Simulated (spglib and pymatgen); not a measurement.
Simulated powder pattern, Cu Kα, λ = 1.54184 Å (kinematic, ideal powder, no thermal factors, no anomalous dispersion; the 14 strongest lines at most, above 1 %, up to 2θ = 90°):

```
2θ (°)  I/Imax (%)
------  ----------
18.69           32
19.57           93
20.17           40
21.72          100
23.75           96
24.94           57
27.19           36
30.79           46
31.85           50
31.90           66
32.18           49
32.29           75
44.72           29
55.06           33
```

### Question
Which structure gives this pattern?
A. CsFeI4, P2₁/c (No. 14), a = 7.3778 Å, b = 18.6103 Å, c = 8.4631 Å, α = γ = 90.00°, β = 107.73°
B. CsFeCl4, Pnma (No. 62), a = 11.7446 Å, b = 7.1398 Å, c = 9.4963 Å, α = β = γ = 90.00°
C. Cs4Fe2O5, C2/c (No. 15), a = 7.4471 Å, b = 18.1708 Å, c = 7.7118 Å, α = γ = 90.00°, β = 106.73°
D. CsFe2F6, I4₁/amd, origin choice 1 (No. 141), a = b = 7.4181 Å, c = 10.3021 Å, α = β = γ = 90.00°

### Answer
B, CsFeCl4, Pnma (No. 62), a = 11.7446 Å, b = 7.1398 Å, c = 9.4963 Å, α = β = γ = 90.00°

Other candidates: CsFe2F6, DFT-relaxed, Materials Project mp-1105732; CsFeI4, DFT-relaxed, Materials Project mp-568620; Cs4Fe2O5, DFT-relaxed, Materials Project mp-1191216.

Structure: Materials Project mp-27570, relaxed with DFT. Worked out with spglib and pymatgen to 0.01 Å.
